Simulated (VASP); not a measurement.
# AlSe: G0W0 gap of a sheet against vacuum, part 4 of 5

Wanted: the quasiparticle gap of a sheet of AlSe, and how far the repeats disturb it.

VASP 6.6.1, plane waves and PAW; the level of theory is named at each step.

So far, quasiparticle gap on the mesh (eV): step 5 (G0W0, box 12 Å, bands in the sums 272) 3.19. Also gap on the k-mesh (eV): step 4 (empty bands, box 12 Å) 2.10; step 6 (ground state with more vacuum, box 13.5 Å, height 13.5) 2.09.

## (8) G0W0, box 13.5 Å, bands in the sums 312, height 13.5

This step: G0W0 on PBE; plane waves and PAW (Al_GW, Se_GW) (VASP 6.6.1).

G0W0 in the taller cell, at the same response cutoff, frequencies and mesh.

The input, INCAR:

```
SYSTEM = AlSe
PREC = Accurate
ENCUT = 300
ISMEAR = 0
SIGMA = 0.01
LREAL = .FALSE.
GGA = PE
NBANDS = 312
ALGO = EVGW0
NELMGW = 1
ENCUTGW = 90
NOMEGA = 48
PRECFOCK = Fast
NBANDSGW = 24
LWAVE = .FALSE.
LCHARG = .FALSE.
```

The input, POSCAR:

```
AlSe
1.0
    3.6741320000      0.0000000000      0.0000000000
   -1.8370660000      3.1818916489      0.0000000000
    0.0000000000      0.0000000000     13.5000000000
Al Se
2 2
Direct
    0.3333333333      0.6666666667      0.5959504980
    0.3333333333      0.6666666667      0.4040495020
    0.6666666667      0.3333333333      0.6857306260
    0.6666666667      0.3333333333      0.3142693740
```

The input, KPOINTS:

```
Automatic mesh
0
Gamma
9 9 1
0 0 0
```

Potentials, in the order of the species: Al_GW and Se_GW (PBE family, release 64).

Started as:

```bash
mpirun -np 8 vasp_std
```

Log:

```text
[banner, memory and clock lines left out]
running    8 mpi-ranks, on    1 nodes
[...]
[... a notice as in an earlier step ...]

 [... a notice as in an earlier step ...]

 LDA part: xc-table for (Slater+PW92), standard interpolation
 found WAVECAR, reading the header
 POSCAR, INCAR and KPOINTS ok, starting setup
[...]
reading WAVECAR
 the WAVECAR file was read successfully
 initial charge from wavefunction
 available memory per node:     41.39 GB, setting MAXMEM to     42384

 The Fermi energy was updated, please check that it is located mid-gap
 values below the HOMO (VB) or above the LUMO (CB) will cause erroneous energies
 E-fermi :   0.2502

 calculate exact exchange contribution
 the WAVEDER file was read successfully
energies w=
    0.000    0.000    0.509    0.000    1.017    0.000    1.520    0.000
    2.017    0.000    2.508    0.000    2.990    0.000    3.464    0.000
    3.929    0.000    4.385    0.000    4.833    0.000    5.274    0.000
[...]
total number of BLAS operations       6381.43 Gflops
NQ=   8    0.3333    0.1111    0.0000,
|.........|.........|.........|.........|.........|.........|.........|.........
 performed      10314000 updates of chi_q(r,r)
 total number of BLAS operations       7645.47 Gflops
NQ=   9    0.4444    0.1111    0.0000,
|.........|.........|.........|.........|.........|.........|.........|.........
 performed      11699000 updates of chi_q(r,r)
 total number of BLAS operations       8683.15 Gflops
NQ=  10    0.2222    0.2222    0.0000,
|.........|.........|.........|.........|.........|.........|.........|.........
 performed      13084000 updates of chi_q(r,r)
 total number of BLAS operations       9796.78 Gflops
NQ=  11    0.3333    0.2222    0.0000,
|.........|.........|.........|.........|.........|.........|.........|.........
 performed      14738000 updates of chi_q(r,r)
 total number of BLAS operations      11060.82 Gflops
NQ=  12    0.3333    0.3333    0.0000,
|.........|.........|.........|.........|.........|.........|.........|.........
 performed      15524000 updates of chi_q(r,r)
 total number of BLAS operations      11661.37 Gflops
 resolving degeneracies of screened two electron integrals

 calculate QP shifts <psi_nk| G(iteration)W_0 |psi_nk>: iteration 1
 entering main loop
```

Wall time 2.8 min (8 MPI ranks of Intel Xeon 6975P-C (Granite Rapids), shared host); peak memory 3 GiB.

From OUTCAR (step 8):

```text
 QP shifts <psi_nk| G(iteration)W_0 |psi_nk>: iteration 1
 for sc-GW calculations column KS-energies equals QP-energies in previous step
 and V_xc(KS)=  KS-energies - (<T + V_ion + V_H > + <T+V_H+V_ion>^1  + <V_x>^1)
 k-point   1 :       0.0000    0.0000    0.0000
  band No.  KS-energies  QP-energies   sigma(KS)   V_xc(KS)     V^pw_x(r,r')   Z            occupation Imag(sigma)
    ...
      6      -1.1598      -1.9131     -13.2340     -12.2472     -14.6521       0.7634       2.0000       0.0633
      7      -1.1013      -1.8461     -13.2874     -12.3129     -14.6948       0.7643       2.0000       0.0632
      8      -1.1013      -1.8461     -13.2874     -12.3129     -14.6948       0.7643       2.0000       0.0632
      9      -0.9999      -1.8345     -11.3037     -10.1905     -12.6167       0.7497       2.0000       0.0625
     10       2.5709       3.2030      -8.6058      -9.4054      -5.3035       0.7906       0.0000      -0.0517
     11       3.2987       3.9532      -8.7326      -9.5646      -5.1611       0.7866       0.0000      -0.0579
     12       4.4821       4.4789      -2.8357      -2.8320      -0.9663       0.8656       0.0000      -0.0445
     13       4.7527       5.3229      -8.5496      -9.3031      -4.2987       0.7568       0.0000      -0.1163
    ...

[... 1 part as in an earlier step ...]

[... 2 further parts left out ...]
[key lines of the parts left out:]
E-fermi :   0.2502
```

The gap is now 3.226 eV, +35 meV against the lowest cell. Of the change against the lowest cell, -7 meV is already in the starting gap. The sheet keeps a typed, unrelaxed lattice constant, and the Coulomb interaction between its repeats isn't cut. Spin-orbit coupling is left out.

## (9) Ground state with more vacuum, box 15 Å, height 15

This step: PBE; plane waves and PAW (Al_GW, Se_GW) (VASP 6.6.1).

The cell is made 15 Å high around the same sheet, and the chain is run again; the band count grows with the volume, so that the sums reach the same energy.

The input, INCAR:

```
SYSTEM = AlSe
PREC = Accurate
ENCUT = 300
EDIFF = 1E-08
NELM = 100
ISMEAR = 0
SIGMA = 0.01
LREAL = .FALSE.
ALGO = Normal
GGA = PE
NBANDS = 15
LORBIT = 11
LWAVE = .TRUE.
LCHARG = .FALSE.
KPAR = 8
```

The input, POSCAR:

```
AlSe
1.0
    3.6741320000      0.0000000000      0.0000000000
   -1.8370660000      3.1818916489      0.0000000000
    0.0000000000      0.0000000000     15.0000000000
Al Se
2 2
Direct
    0.3333333333      0.6666666667      0.5863554482
    0.3333333333      0.6666666667      0.4136445518
    0.6666666667      0.3333333333      0.6671575634
    0.6666666667      0.3333333333      0.3328424366
```

KPOINTS is that of step 8.

Started as:

```bash
mpirun -np 8 vasp_std
```

Log:

```text
[... set-up lines as in an earlier step ...]
 entering main loop
       N       E                     dE             d eps       ncg     rms          rms(c)
DAV:   1     0.712253512199E+02    0.71225E+02   -0.46401E+03   360   0.589E+02
DAV:   2    -0.996842864783E+01   -0.81194E+02   -0.77112E+02   557   0.137E+02
DAV:   3    -0.173644465730E+02   -0.73960E+01   -0.73438E+01   494   0.449E+01
DAV:   4    -0.176418938950E+02   -0.27745E+00   -0.27736E+00   546   0.968E+00
[...]
DAV:  15    -0.173318227235E+02   -0.78911E-05   -0.95293E-07   458   0.494E-03    0.714E-04
DAV:  16    -0.173318238024E+02   -0.10789E-05   -0.25431E-07   486   0.211E-03    0.290E-04
DAV:  17    -0.173318238120E+02   -0.95858E-08   -0.14971E-08   369   0.677E-04
   1 F= -.17331824E+02 E0= -.17331824E+02  d E =-.591620E-14
 writing wavefunctions
```

Wall time 8.4 s (8 MPI ranks); peak memory 1.8 GiB; 48 s of CPU time.

From OUTCAR (step 9):

```text
  Total        1.9340592      1.9340592     -0.0528726      0.0000000      0.0000000     -0.0000000
  in kB       17.6705040     17.6705040     -0.4830698      0.0000000      0.0000000     -0.0000000
  external PRESSURE =      11.6193127 kB  Pullay stress =       0.0000000 kB

 POSITION                                       TOTAL-FORCE (eV/Angst)
 -----------------------------------------------------------------------------------
     -0.00000      2.12126      8.79533         0.000000     -0.000000     -0.008623
     -0.00000      2.12126      6.20467         0.000000      0.000000      0.008623
      1.83707      1.06063     10.00736        -0.000000      0.000000     -0.001723
      1.83707      1.06063      4.99264        -0.000000      0.000000      0.001723
 -----------------------------------------------------------------------------------
    total drift:                               -0.000001      0.000001      0.000000

  FREE ENERGIE OF THE ION-ELECTRON SYSTEM (eV)
  ---------------------------------------------------
  free  energy   TOTEN  =       -17.3318238120 eV

  energy  without entropy=      -17.3318238120  energy(sigma->0) =      -17.33182381

[... 1 part as in an earlier step ...]

[... 2 further parts left out ...]
[key lines of the parts left out:]
E-fermi :  -1.2616
```

## (10) Empty bands, box 15 Å, height 15

The empty bands are made again, for the run that follows.

The input, INCAR:

```
SYSTEM = AlSe
PREC = Accurate
ENCUT = 300
ISMEAR = 0
SIGMA = 0.01
LREAL = .FALSE.
GGA = PE
NBANDS = 344
ALGO = Exact
NELM = 1
LWAVE = .TRUE.
LCHARG = .FALSE.
LOPTICS = .TRUE.
NEDOS = 1000
CSHIFT = 0.1
```

POSCAR is that of step 9.

KPOINTS is that of step 9.

Started as:

```bash
mpirun -np 8 vasp_std
```

Log:

```text
[banner, memory and clock lines left out]
running    8 mpi-ranks, on    1 nodes
[...]
[... a notice as in an earlier step ...]

 LDA part: xc-table for (Slater+PW92), standard interpolation
 found WAVECAR, reading the header
  number of bands has changed, file:    15 present:   344
  trying to continue reading WAVECAR, but it might fail
 POSCAR, INCAR and KPOINTS ok, starting setup
[...]
reading WAVECAR
 random initialization beyond band           15
 the WAVECAR file was read successfully
 initial charge from wavefunction
 entering main loop
       N       E                     dE             d eps       ncg     rms          rms(c)
DIA:   1    -0.173318238238E+02   -0.17332E+02    0.00000E+00     0   0.000E+00
   1 F= -.17331824E+02 E0= -.17331824E+02  d E =-.111074E-17
 writing wavefunctions
 optical routines
 imaginary and real dielectric function
 recalculating local potential from charge density
 direction            1
 direction            2
 direction            3
```

Wall time 40 s (8 MPI ranks); peak memory 2.4 GiB.

From OUTCAR (step 10):

```text
  Total        1.9334532      1.9334532     -0.0534649      0.0000000      0.0000000     -0.0000000
  in kB       17.6649679     17.6649679     -0.4884814      0.0000000      0.0000000     -0.0000000
  external PRESSURE =      11.6138181 kB  Pullay stress =       0.0000000 kB

 POSITION                                       TOTAL-FORCE (eV/Angst)
 -----------------------------------------------------------------------------------
     -0.00000      2.12126      8.79533        -0.000000     -0.000000     -0.008625
     -0.00000      2.12126      6.20467        -0.000000      0.000000      0.008625
      1.83707      1.06063     10.00736         0.000000      0.000000     -0.001719
      1.83707      1.06063      4.99264         0.000000      0.000000      0.001719
 -----------------------------------------------------------------------------------
    total drift:                               -0.000001      0.000001      0.000000

  FREE ENERGIE OF THE ION-ELECTRON SYSTEM (eV)
  ---------------------------------------------------
  free  energy   TOTEN  =       -17.3318238238 eV

  energy  without entropy=      -17.3318238238  energy(sigma->0) =      -17.33182382

[... 1 part as in an earlier step ...]

[... 2 further parts left out ...]
[key lines of the parts left out:]
E-fermi :  -1.2537
```

WAVECAR now holds 344 bands for 18 electrons.

## (11) G0W0, box 15 Å, bands in the sums 344, height 15

This step: G0W0 on PBE; plane waves and PAW (Al_GW, Se_GW) (VASP 6.6.1).

The input, INCAR:

```
SYSTEM = AlSe
PREC = Accurate
ENCUT = 300
ISMEAR = 0
SIGMA = 0.01
LREAL = .FALSE.
GGA = PE
NBANDS = 344
ALGO = EVGW0
NELMGW = 1
ENCUTGW = 90
NOMEGA = 48
PRECFOCK = Fast
NBANDSGW = 24
LWAVE = .FALSE.
LCHARG = .FALSE.
```

POSCAR is that of step 10.

KPOINTS is that of step 10.

Started as:

```bash
mpirun -np 8 vasp_std
```

Log:

```text
[banner, memory and clock lines left out]
running    8 mpi-ranks, on    1 nodes
[...]
[... a notice as in an earlier step ...]

 [... a notice as in an earlier step ...]

 LDA part: xc-table for (Slater+PW92), standard interpolation
 found WAVECAR, reading the header
 POSCAR, INCAR and KPOINTS ok, starting setup
[...]
reading WAVECAR
 the WAVECAR file was read successfully
 initial charge from wavefunction
 available memory per node:     40.78 GB, setting MAXMEM to     41756

 The Fermi energy was updated, please check that it is located mid-gap
 values below the HOMO (VB) or above the LUMO (CB) will cause erroneous energies
 E-fermi :  -0.2654

 calculate exact exchange contribution
 the WAVEDER file was read successfully
energies w=
    0.000    0.000    0.490    0.000    0.977    0.000    1.461    0.000
    1.939    0.000    2.410    0.000    2.874    0.000    3.329    0.000
    3.776    0.000    4.215    0.000    4.645    0.000    5.069    0.000
[...]
total number of BLAS operations       8608.15 Gflops
NQ=   8    0.3333    0.1111    0.0000,
|.........|.........|.........|.........|.........|.........|.........|.........
 performed      11384000 updates of chi_q(r,r)
 total number of BLAS operations      10346.77 Gflops
NQ=   9    0.4444    0.1111    0.0000,
|.........|.........|.........|.........|.........|.........|.........|.........
 performed      12912000 updates of chi_q(r,r)
 total number of BLAS operations      11827.81 Gflops
NQ=  10    0.2222    0.2222    0.0000,
|.........|.........|.........|.........|.........|.........|.........|.........
 performed      14440000 updates of chi_q(r,r)
 total number of BLAS operations      13283.43 Gflops
NQ=  11    0.3333    0.2222    0.0000,
|.........|.........|.........|.........|.........|.........|.........|.........
 performed      16265000 updates of chi_q(r,r)
 total number of BLAS operations      14981.97 Gflops
NQ=  12    0.3333    0.3333    0.0000,
|.........|.........|.........|.........|.........|.........|.........|.........
 performed      17133000 updates of chi_q(r,r)
 total number of BLAS operations      15837.68 Gflops
 resolving degeneracies of screened two electron integrals

 calculate QP shifts <psi_nk| G(iteration)W_0 |psi_nk>: iteration 1
 entering main loop
```

Elapsed: 3.9 min, on 8 MPI ranks; peak memory 3.4 GiB; 28 min of CPU time.

From OUTCAR (step 11):

```text
 QP shifts <psi_nk| G(iteration)W_0 |psi_nk>: iteration 1
 for sc-GW calculations column KS-energies equals QP-energies in previous step
 and V_xc(KS)=  KS-energies - (<T + V_ion + V_H > + <T+V_H+V_ion>^1  + <V_x>^1)
 k-point   1 :       0.0000    0.0000    0.0000
  band No.  KS-energies  QP-energies   sigma(KS)   V_xc(KS)     V^pw_x(r,r')   Z            occupation Imag(sigma)
    ...
      6      -1.6761      -2.4470     -13.2577     -12.2473     -14.6595       0.7629       2.0000       0.0650
      7      -1.6176      -2.3795     -13.3111     -12.3129     -14.7023       0.7634       2.0000       0.0648
      8      -1.6176      -2.3795     -13.3111     -12.3129     -14.7023       0.7634       2.0000       0.0648
      9      -1.5139      -2.3620     -11.3352     -10.2036     -12.6105       0.7495       2.0000       0.0616
     10       2.0390       2.6772      -8.4814      -9.2890      -5.2224       0.7902       0.0000      -0.0471
     11       2.7862       3.4599      -8.7476      -9.6058      -5.1736       0.7850       0.0000      -0.0538
     12       4.0391       3.9828      -2.4357      -2.3715      -0.7881       0.8776       0.0000      -0.0384
     13       4.2364       4.8220      -8.5285      -9.3034      -4.2940       0.7557       0.0000      -0.1108
    ...

[... 1 part as in an earlier step ...]

[... 2 further parts left out ...]
[key lines of the parts left out:]
E-fermi :  -0.2654
```

The gap is now 3.257 eV, +66 meV against the lowest cell. Of the change against the lowest cell, -8 meV is already in the starting gap. The sheet keeps a typed, unrelaxed lattice constant, and the Coulomb interaction between its repeats isn't cut. Spin-orbit coupling is left out.

## (12) Ground state with more vacuum, box 19 Å, height 19

This step: PBE; plane waves and PAW (Al_GW, Se_GW) (VASP 6.6.1).

The cell is made 19 Å high around the same sheet, and the chain is run again; the band count grows with the volume, so that the sums reach the same energy.

The input, INCAR:

```
SYSTEM = AlSe
PREC = Accurate
ENCUT = 300
EDIFF = 1E-08
NELM = 100
ISMEAR = 0
SIGMA = 0.01
LREAL = .FALSE.
ALGO = Normal
GGA = PE
NBANDS = 15
LORBIT = 11
LWAVE = .TRUE.
LCHARG = .FALSE.
KPAR = 8
```

The input, POSCAR:

```
AlSe
1.0
    3.6741320000      0.0000000000      0.0000000000
   -1.8370660000      3.1818916489      0.0000000000
    0.0000000000      0.0000000000     19.0000000000
Al Se
2 2
Direct
    0.3333333333      0.6666666667      0.5681753538
    0.3333333333      0.6666666667      0.4318246462
    0.6666666667      0.3333333333      0.6319664974
    0.6666666667      0.3333333333      0.3680335026
```

KPOINTS is that of step 11.

Started as:

```bash
mpirun -np 8 vasp_std
```

Log:

```text
[... set-up lines as in an earlier step ...]
 entering main loop
       N       E                     dE             d eps       ncg     rms          rms(c)
DAV:   1     0.854603720163E+02    0.85460E+02   -0.46081E+03   360   0.570E+02
DAV:   2    -0.773388974449E+01   -0.93194E+02   -0.88888E+02   568   0.142E+02
DAV:   3    -0.172955694761E+02   -0.95617E+01   -0.94811E+01   473   0.484E+01
DAV:   4    -0.176402984787E+02   -0.34473E+00   -0.34449E+00   544   0.108E+01
[...]
DAV:  19    -0.173318061010E+02   -0.14677E-06   -0.61920E-09   411   0.357E-04    0.967E-05
DAV:  20    -0.173318062571E+02   -0.15610E-06   -0.59000E-09   320   0.288E-04    0.224E-05
DAV:  21    -0.173318062660E+02   -0.88407E-08   -0.38122E-10   397   0.108E-04
   1 F= -.17331806E+02 E0= -.17331806E+02  d E =-.182206E-55
 writing wavefunctions
```

Elapsed: 9.6 s, on 8 MPI ranks; peak memory 2 GiB; 70 s of CPU time.

From OUTCAR (step 12):

```text
  Total        1.9336528      1.9336528     -0.0518029      0.0000000      0.0000000      0.0000000
  in kB       13.9474669     13.9474669     -0.3736554      0.0000000      0.0000000      0.0000000
  external PRESSURE =       9.1737595 kB  Pullay stress =       0.0000000 kB

 POSITION                                       TOTAL-FORCE (eV/Angst)
 -----------------------------------------------------------------------------------
     -0.00000      2.12126     10.79533         0.000000     -0.000000     -0.008536
     -0.00000      2.12126      8.20467         0.000000     -0.000000      0.008536
      1.83707      1.06063     12.00736        -0.000000      0.000000     -0.001501
      1.83707      1.06063      6.99264        -0.000000      0.000000      0.001501
 -----------------------------------------------------------------------------------
    total drift:                               -0.000001      0.000000      0.000000

  FREE ENERGIE OF THE ION-ELECTRON SYSTEM (eV)
  ---------------------------------------------------
  free  energy   TOTEN  =       -17.3318062660 eV

  energy  without entropy=      -17.3318062660  energy(sigma->0) =      -17.33180627

[... 1 part as in an earlier step ...]

[... 2 further parts left out ...]
[key lines of the parts left out:]
E-fermi :  -2.1826
```

## (13) Empty bands, box 19 Å, height 19

The empty bands are made again, for the run that follows.

The input, INCAR:

```
SYSTEM = AlSe
PREC = Accurate
ENCUT = 300
ISMEAR = 0
SIGMA = 0.01
LREAL = .FALSE.
GGA = PE
NBANDS = 432
ALGO = Exact
NELM = 1
LWAVE = .TRUE.
LCHARG = .FALSE.
LOPTICS = .TRUE.
NEDOS = 1000
CSHIFT = 0.1
```

POSCAR is that of step 12.

KPOINTS is that of step 12.

Started as:

```bash
mpirun -np 8 vasp_std
```

Log:

```text
[banner, memory and clock lines left out]
running    8 mpi-ranks, on    1 nodes
[...]
[... a notice as in an earlier step ...]

 LDA part: xc-table for (Slater+PW92), standard interpolation
 found WAVECAR, reading the header
  number of bands has changed, file:    15 present:   432
  trying to continue reading WAVECAR, but it might fail
 POSCAR, INCAR and KPOINTS ok, starting setup
[...]
reading WAVECAR
 random initialization beyond band           15
 the WAVECAR file was read successfully
 initial charge from wavefunction
 entering main loop
       N       E                     dE             d eps       ncg     rms          rms(c)
DIA:   1    -0.173318062720E+02   -0.17332E+02    0.00000E+00     0   0.000E+00
   1 F= -.17331806E+02 E0= -.17331806E+02  d E =-.270400E-21
 writing wavefunctions
 optical routines
 imaginary and real dielectric function
 recalculating local potential from charge density
 direction            1
 direction            2
 direction            3
```

Run time: 66 s. Hardware: 8 MPI ranks; peak memory 3.4 GiB; 8.6 min of CPU time.

OUTCAR, selected parts (step 13):

```text
  Total        1.9336168      1.9336168     -0.0518504      0.0000000      0.0000000      0.0000000
  in kB       13.9472073     13.9472073     -0.3739974      0.0000000      0.0000000      0.0000000
  external PRESSURE =       9.1734724 kB  Pullay stress =       0.0000000 kB

 POSITION                                       TOTAL-FORCE (eV/Angst)
 -----------------------------------------------------------------------------------
     -0.00000      2.12126     10.79533        -0.000000      0.000000     -0.008537
     -0.00000      2.12126      8.20467        -0.000000      0.000000      0.008537
      1.83707      1.06063     12.00736         0.000000     -0.000000     -0.001492
      1.83707      1.06063      6.99264         0.000000     -0.000000      0.001492
 -----------------------------------------------------------------------------------
    total drift:                               -0.000001      0.000000      0.000000

  FREE ENERGIE OF THE ION-ELECTRON SYSTEM (eV)
  ---------------------------------------------------
  free  energy   TOTEN  =       -17.3318062720 eV

  energy  without entropy=      -17.3318062720  energy(sigma->0) =      -17.33180627

[... 1 part as in an earlier step ...]

[... 2 further parts left out ...]
[key lines of the parts left out:]
E-fermi :  -2.2276
```

WAVECAR now holds 432 bands for 18 electrons.

[end of part 4 of 5]

[Lines on the potential files, build, host, timing and source positions are cut from VASP's logs without a mark.]

[Logs are printed without paths, hosts, clocks, repeated set-up lines and the standing remarks that a program may print on its own settings, such as how far it seeks lower states.]

[Hosts, paths, dates, database ids (printed as entryN), source tags and the programs' standing remarks are cut or masked in the printed files.]

[Pressures printed for these runs are not shown converged in the cutoff: they can be off by several GPa and have the wrong sign.]

[In band tables of VASP the shares of atoms and orbitals are scaled to a sum of 1 inside the atoms' spheres.]
